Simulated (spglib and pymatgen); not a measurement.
**EuZn₅ structure problem**

The cell below is in an arbitrary setting: basis, origin, orientation and order of atoms are not standard.

```
EuZn5
1.0
   -5.37666     0.00000     4.22036
    2.68833     4.65632     4.22036
   -5.37666     0.00000     0.00000
Eu Zn
1 5
Direct
  0.10315   0.80920   0.79691
  0.76982   0.14253   0.79691
  0.43649   0.47587   0.79691
  0.10315   0.30920   0.29691
  0.60315   0.80920   0.79691
  0.10315   0.30920   0.79691
```

Question: Find the space group, the conventional cell and the occupied Wyckoff positions.

Answer: Hexagonal, point group 6/mmm, Pearson symbol hP6; the primitive cell holds 6 atoms. Sites, in one of the equivalent choices of origin:

Space group P6/mmm (No. 191); a = b = 5.3767 Å, c = 4.2204 Å, α = β = 90.00°, γ = 120.00°

| atom | site | symmetry | x | y | z |
|---|---|---|---|---|---|
| Eu | 1a | 6/mmm | 0.0000 | 0.0000 | 0.0000 |
| Zn | 3g | mmm | 0.5000 | 0.5000 | 0.5000 |
| Zn | 2c | -6m2 | 0.3333 | 0.6667 | 0.0000 |

Structure: Materials Project mp-2436, relaxed with DFT. Analysis: spglib and pymatgen, 0.01 Å.
